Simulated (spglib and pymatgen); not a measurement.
## CaNb₂O₆: one structure

CaNb2O6: orthorhombic, a = 15.0815 Å, b = 5.8197 Å, c = 5.2575 Å, α = 90.00°, β = 90.00°, γ = 90.00°.

Problem. Compute d for (100) and (-2 1 2) and their interplanar angle.

Solution. d(100) = 15.081 Å, d(-2 1 2) = 2.283 Å, angle between normals 107.6°; both lie in the zone [0 -2 1].

Problem. Compute d for (212) and (131) and their interplanar angle.

Solution. d(212) = 2.283 Å, d(131) = 1.807 Å, angle between normals 45.6°; both lie in the zone [-1 0 1].

Problem. Compute d for (3 -1 2) and (3 1 -2) and their interplanar angle.

Solution. d(3 -1 2) = 2.163 Å, d(3 1 -2) = 2.163 Å, angle between normals 129.0°; both lie in the zone [021].

Coordinates from mp-17101 of the Materials Project (computed, not measured). (spglib and pymatgen; tolerance 0.01 Å.)
